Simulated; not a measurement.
## Functionals side by side, with their cost (level): CaBr2 (P1, 6 atoms in the cell)

```
CaBr2
1.0
    6.80812     0.00000     0.00000
    0.00000     6.80812     0.00000
    0.00000     0.00000     4.37987
Ca Br
2 4
Direct
  0.00609   0.98715   0.00473
  0.49627   0.49400   0.51347
  0.80203   0.20896   0.48537
  0.18952   0.80607   0.50426
  0.30438   0.30259   0.00438
  0.70171   0.70124   0.98779
```

Program: an electronic-structure code, default PAW files made with PBE; each row names its functional.

Base settings: basis.ecutwfc = 420 eV; kpoints.mp_grid.grid = 2 2 3; hamiltonian.xc = pbe0; hamiltonian.pseudopotentials = {kind: paw} (the program's default PAW files); scf.occupations.method = fermi_dirac; scf.occupations.width = 0.02 eV.

Differences are taken from PBE0, a reference of convenience: it is no measurement, and no ranking of the functionals follows.

Core times come from one kind of shared machine and are given to one figure; runs under 30 s give none.

The starting cell comes from a database of computed structures (which also holds hypothetical and non-ambient phases and stackings), without a prior relaxation at this level. Its atoms were displaced at random from the sites of space group no. 136. The program's pressure includes its estimate of the finite-basis (Pulay) stress.

| level | gap on the mesh less reference (eV) | pressure less reference (GPa) | largest difference in the force on any atom (eV/Å) | core time / reference (rough) |
|---|---|---|---|---|
| PBEsol | -2.067 | -1.18 | 0.081 | – |
| HSE06 | -0.713 | 0.03 | 0.001 | 0.8 |
| PBE0 | 0.000 | 0.00 | 0.000 | 1 |

Keys are those of the program.
